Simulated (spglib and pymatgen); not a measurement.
This cell was written in a non-standard basis with a shifted origin.

```
Tb2Fe2Si2C
1.0
    0.00000    -3.93866     0.00000
   -6.29451     0.00000    -5.22470
    5.29608     1.96933     0.00000
C Fe Si Tb
1 2 2 2
Direct
  0.85668   0.66343   0.81396
  0.75078   0.75803   0.60216
  0.96258   0.56883   0.02576
  0.41241   0.38257   0.92542
  0.30095   0.94429   0.70250
  0.12161   0.36928   0.34382
  0.59175   0.95758   0.28410
```

Q: Find the space group, the conventional cell and the occupied Wyckoff positions.

A: Monoclinic, point group 2/m, Pearson symbol mS14; the primitive cell holds 7 atoms. Sites, in one of the equivalent choices of origin:

Space group C2/m (No. 12); a = 10.592 Å, b = 3.939 Å, c = 6.765 Å, α = 90.00°, β = 129.44°, γ = 90.00°

```csv
atom,site,symmetry,x,y,z
Tb,4i,m,0.0591,0.0000,0.7942
Fe,4i,m,0.2995,0.0000,0.4054
Si,4i,m,0.1634,0.5000,0.2191
C,2d,2/m,0.0000,0.5000,0.5000
```

The structure is the DFT-relaxed one (GGA, GGA+U or r2SCAN) of Materials Project entry mp-6624. By spglib and pymatgen, symprec 0.01 Å.
